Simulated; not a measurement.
Worked example: self-consistent single point of a (111) slab of Ni (cut from a parent of space group no. 225; 5 atoms in the cell) in the unnamed code.

Method: PBE (plane waves, PAW; the unnamed code).

```
Ni
1.0
    2.48155     0.00000     0.00000
    1.24077     2.14908     0.00000
    0.00000     0.00000    22.10469
Ni
5
Direct
  0.00000   0.00000   0.31667
  0.33333   0.33333   0.40834
  0.66667   0.66667   0.50000
  0.00000   0.00000   0.59166
  0.33333   0.33333   0.68332
```
Moments meant for the start (each program seeds them in its own way; μB, in the order of the atoms Ni Ni Ni Ni Ni): 2.0 2.0 2.0 2.0 2.0.

Reference input (self-consistent single point, DFT, PBE, plane waves, default PAW files): basis.ecutwfc = 420 eV; kpoints.mp_grid.grid = 14 14 1; hamiltonian.xc = pbe; hamiltonian.pseudopotentials = {kind: paw} (the program's default PAW files); magnetization.spin_polarized = true; scf.occupations.method = gaussian; scf.occupations.width = 0.1 eV. This run's input differs from it in these lines:

Input for the unnamed code:
```diff
@@ -13,3 +13,3 @@
 basis:
-  ecutwfc: 420.0
+  ecutwfc: 505.0
 kpoints:
```

Output, abridged:

```
SCF iter   1: F=—  HF=-29193.920271 eV  |F-HF|=—  |Δ(HF+E_count)|=         —  Δρ=1.03e-1 (↑1.03e-1 ↓6.88e-2)  dr2=3.74e0  dr2_m=7.73e0  M=4.744 μB ∫|m|=5.123 μB  β_m=0.30  ethr=3.10e-3  ⟨swp⟩=10.4  Hψ=14335  notcnv=0  defer=59
Mixer restart at iter 1: flushing history
all-band conjugate gradients solve this SCF's bands
preconditioner: auto → LDOS
spin=Collinear: LDOS preconditioning applied to the charge; magnetization (m = ρ↑ − ρ↓) channel mixes plain (no charge-response kernel on spin).
   [... lines left out ...]
SCF iter  13: F=—  HF=-29197.335446 eV  |F-HF|=—  |Δ(HF+E_count)|=   6.79e-8  Δρ=6.04e-6 (↑1.27e-6 ↓6.04e-6)  dr2=3.56e-8  dr2_m=1.01e-8  M=3.391 μB ∫|m|=3.872 μB  β_m=0.82  ethr=6.06e-10  ⟨swp⟩=2.1  Hψ=3769  notcnv=0  defer=297
SCF iter  14: F=-29197.335446 eV  HF=-29197.335446 eV  |F-HF|=8.20e-8  |Δ(HF+E_count)|=   1.34e-9  Δρ=5.56e-6 (↑2.25e-6 ↓5.56e-6)  dr2=8.77e-8  dr2_m=5.35e-9  M=3.391 μB ∫|m|=3.872 μB  ethr=3.96e-11  ⟨swp⟩=12.7  Hψ=17895  notcnv=0
SCF 1 converged in 14 iterations: F = -29197.335446 eV  dr2 = 8.77e-8
Magnetization: 3.3913 μB (46.6957 up, 43.3043 down)
Absolute magnetization: 3.8760 μB (∫|ρ↑−ρ↓|, with the PAW one-centre terms)
Spin contamination: 0.0459 ħ² per cell (⟨S²⟩ above its minimum at these occupations)
Per-site moments (μB) at R_I (Å): [(0.7222547650038584, 1.0236388494383561), (0.7237445041746912, 1.0236334138681187), (0.698454716700042, 1.0236334138681187), (0.7237445041746915, 1.0236334138681187), (0.722254765003859, 1.0236388494383561)]
Free energy (F): -29197.335446 eV
Internal energy: -29197.291478 eV  (E = F + TS)
E sigma→0 (E₀):  -29197.313462 eV
Entropy (-TS):   -0.043967 eV (-8.793 meV/atom)
Fermi energy:    5.725691 eV
--- Forces (eV/Å), atoms counted from 1 ---
  atom   1  Ni    -0.00000000     0.00000000     0.08854661
   [... lines left out ...]
  atom   5  Ni     0.00000000    -0.00000000    -0.08854661
--- Stress (GPa, compression-positive) ---
       -1.678599       0.000000       0.000000
        0.000000      -1.678599      -0.000000
        0.000000      -0.000000      -0.335503
  P = ⅓ Tr σ = -1.2309 GPa (-12.309 kbar)
  The stress holds the Pulay correction. Without it, at fixed plane waves, as pw.x and ABINIT print it: P = -1.2568 GPa
```

The run converged in 14 iterations. 

The starting cell has typed, rounded lattice constants, without a prior relaxation at this level. The slab is cut from that crystal, and its faces are unrelaxed. Its lattice was rescaled by up to half a per cent. The magnetic order is the one reached from the typed start; others were not searched systematically.

These are the values that this program gave, and no reference: magnetic slabs can end in a higher state.

Cost on one core of a shared machine: roughly 50 s.
